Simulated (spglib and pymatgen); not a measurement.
Simulated powder pattern, Fe Kα, λ = 1.93735 Å (kinematic, ideal powder, no thermal factors, no anomalous dispersion; the 14 strongest lines at most, above 1 %, up to 2θ = 90°):

```
2θ (°)  I/Imax (%)
------  ----------
24.96           16
32.33           81
32.45          100
32.52           84
38.54           20
41.30           34
41.47           30
41.77           32
44.69           21
53.36           16
53.88           15
62.47           28
62.60           26
62.83           28
```

**Question.** To which candidate does the pattern belong?
A. NaIO3, Pnma (No. 62), a = 6.3727 Å, b = 8.0074 Å, c = 5.7129 Å, α = β = γ = 90.00°
B. Hg(IO3)2, P2₁ (No. 4), a = 5.7760 Å, b = 5.6362 Å, c = 8.9861 Å, α = γ = 90.00°, β = 103.05°
C. ZnSO4, Pnma (No. 62), a = 8.6020 Å, b = 6.6679 Å, c = 4.7528 Å, α = β = γ = 90.00°
D. Zn(IO3)2, P2₁ (No. 4), a = 5.4943 Å, b = 5.0956 Å, c = 9.4220 Å, α = γ = 90.00°, β = 90.47°

**Answer.** D, Zn(IO3)2, P2₁ (No. 4), a = 5.4943 Å, b = 5.0956 Å, c = 9.4220 Å, α = γ = 90.00°, β = 90.47°

Other candidates: NaIO3, DFT-relaxed, Materials Project mp-22989; Hg(IO3)2, DFT-relaxed, Materials Project mp-23407; ZnSO4, DFT-relaxed, Materials Project mp-5126.

Structure: Materials Project mp-23360, relaxed with DFT. Analysis: spglib and pymatgen, 0.01 Å.
